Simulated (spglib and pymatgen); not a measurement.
## Ba₃(CrS₃)₂: a form to analyse

Space group R-3c, hexagonal axes (No. 167); a = b = 11.937 Å, c = 12.933 Å, α = β = 90.00°, γ = 120.00°

| atom | site | symmetry | x | y | z |
|---|---|---|---|---|---|
| Ba | 18e | .2 | 0.3850 | 0.3850 | 0.2500 |
| Cr | 6b | -3. | 0.0000 | 0.0000 | 0.0000 |
| Cr | 6a | 32 | 0.0000 | 0.0000 | 0.2500 |
| S | 36f | 1 | 0.1691 | 0.1390 | 0.1214 |

**Question.** List the spots of the zero-order Laue zone for the beam along [001].

**Answer.** one of each Friedel pair, out to 0.50 1/Å (kinematic intensities, thin crystal, no double diffraction; above 0.5 % of the strongest):

```json
[
 {"hkl": "300", "g (1/Å)": "0.290", "d (Å)": "3.446", "I (%)": "100"},
 {"hkl": "3 -3 0", "g (1/Å)": "0.290", "d (Å)": "3.446", "I (%)": "100"},
 {"hkl": "030", "g (1/Å)": "0.290", "d (Å)": "3.446", "I (%)": "100"},
 {"hkl": "4 -2 0", "g (1/Å)": "0.335", "d (Å)": "2.984", "I (%)": "12"},
 {"hkl": "220", "g (1/Å)": "0.335", "d (Å)": "2.984", "I (%)": "12"},
 {"hkl": "2 -4 0", "g (1/Å)": "0.335", "d (Å)": "2.984", "I (%)": "12"},
 {"hkl": "6 -3 0", "g (1/Å)": "0.503", "d (Å)": "1.990", "I (%)": "16"},
 {"hkl": "330", "g (1/Å)": "0.503", "d (Å)": "1.990", "I (%)": "16"},
 {"hkl": "3 -6 0", "g (1/Å)": "0.503", "d (Å)": "1.990", "I (%)": "16"}
]
```

Coordinates from mp-30904 of the Materials Project (computed, not measured). By spglib and pymatgen, symprec 0.01 Å.
